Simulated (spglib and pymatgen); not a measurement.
Simulated powder pattern, Fe Kα, λ = 1.93735 Å (kinematic, ideal powder, no thermal factors, no anomalous dispersion; the 14 strongest lines at most, above 1 %, up to 2θ = 90°):

```tsv
2θ (°)	I/Imax (%)
28.40	50
40.60	100
50.29	27
58.76	25
66.54	21
73.87	33
87.87	17
```

Which structure gives this pattern?
A) CrBrO, Pmmn, origin choice 1 (No. 59), a = 3.3527 Å, b = 3.9488 Å, c = 8.8693 Å, α = β = γ = 90.00°
B) Na3BrO, Pm-3m (No. 221), a = b = c = 4.5331 Å, α = β = γ = 90.00°
C) VBrO, Pmmn, origin choice 1 (No. 59), a = 3.4282 Å, b = 3.7769 Å, c = 8.7053 Å, α = β = γ = 90.00°
D) Li3BrO, Pm-3m (No. 221), a = b = c = 3.9486 Å, α = β = γ = 90.00°

D, Li3BrO, Pm-3m (No. 221), a = b = c = 3.9486 Å, α = β = γ = 90.00°

Other candidates: CrBrO, DFT-relaxed, Materials Project mp-27842; VBrO, DFT-relaxed, Materials Project mp-27841; Na3BrO, DFT-relaxed, Materials Project mp-985586.

Coordinates from mp-28593 of the Materials Project (computed, not measured). By spglib and pymatgen, symprec 0.01 Å.
